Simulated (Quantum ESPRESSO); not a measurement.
Field gradients of K2LiScF6 from the PAW reconstruction of the field gradient on a scalar-relativistic PBE ground state (a modified build of Quantum ESPRESSO, JTH datasets), 22.5 Ha, k-mesh 5×5×5 through Γ:

```yaml
crystal:
  lattice:
    - [0.00000, 4.14481, 4.14481]
    - [4.14481, 0.00000, 4.14481]
    - [4.14481, 4.14481, 0.00000]
  atoms:
    - { symbol: K, position: [0.25000, 0.25000, 0.25000] }
    - { symbol: K, position: [0.75000, 0.75000, 0.75000] }
    - { symbol: Li, position: [0.50000, 0.50000, 0.50000] }
    - { symbol: Sc, position: [0.00000, 0.00000, 0.00000] }
    - { symbol: F, position: [0.24559, 0.24559, 0.75441] }
    - { symbol: F, position: [0.75441, 0.75441, 0.24559] }
    - { symbol: F, position: [0.75441, 0.24559, 0.24559] }
    - { symbol: F, position: [0.24559, 0.75441, 0.75441] }
    - { symbol: F, position: [0.24559, 0.75441, 0.24559] }
    - { symbol: F, position: [0.75441, 0.24559, 0.75441] }
```
Geometry: a computed entry of the Materials Project; it was not checked against measured cells. It is K2LiScF6 in Fm-3m; whether this form has been observed was not checked. Stability against distortions was not tested. The run has no spin polarisation.

Vzz is the sum of three terms, each taken along its main axis: the smooth valence density, the ions (nucleus and frozen core) with the augmentation charges of all other spheres, and the all-electron minus smooth density in the atom's own sphere. The split hangs on the datasets.  Cores are frozen. Against all-electron runs on small test molecules, this scheme's |Vzz| missed by −6 to +4 % (−29 % in KF) on F.

```tsv
site	smooth valence density	ions and other spheres	own sphere	Vzz (a.u.)
F (atoms 5, 6, 7, 8, 9, 10)	-0.190	0.251	[?]	[?]
```

### Question
What belongs in the gaps?

### Answer

- F (atoms 5, 6, 7, 8, 9, 10), own sphere: 0.241
- F (atoms 5, 6, 7, 8, 9, 10), Vzz (a.u.): 0.301
